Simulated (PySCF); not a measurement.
Gas-phase reaction: BH2F + F2 → BF3 + 2 H

Method: PySCF energies plus ideal-gas RRHO corrections (1 bar). † marks an energy on the PBE0/def2-TZVP geometry and frequencies. MP2 freezes the core. Open shells (unrestricted): H (multiplicity 2); the rest are closed-shell singlets. B3LYP is the form with VWN-RPA correlation. BH2F: computed as isolated molecules; such fragments, hydroxides, amides, oligomers or adducts are transient or little studied in the gas. MP2 isn't extrapolated to the basis-set limit; its ΔH°(298 K) is -474.1 kJ in def2-SVP and -446.3 kJ in def2-TZVPP. The harmonic model lacks anharmonicity and excited electronic states, which grow with temperature; levels with a mode under 35 cm⁻¹ are left out.

```
level               ΔE electronic, kJ  ΔH°(298 K), kJ  ΔS°(298 K), J/K  ΔG°(800 K), kJ
------------------  -----------------  --------------  ---------------  --------------
B3LYP/def2-TZVP†                 -344            -372               60            -427
BLYP/def2-TZVP†                  -318            -346               60            -400
MP2/def2-SVP†                    -446            -474               60            -529
MP2/def2-TZVPP†                  -419            -446               60            -501
PBE/def2-TZVP†                   -343            -370               60            -425
PBE0/def2-QZVP†                  -375            -403               60            -457
ωB97X-V/def2-TZVP†               -355            -382               60            -437
```
ΔH° is lowest at MP2/def2-SVP† and highest at BLYP/def2-TZVP†. No reference value is set beside these.
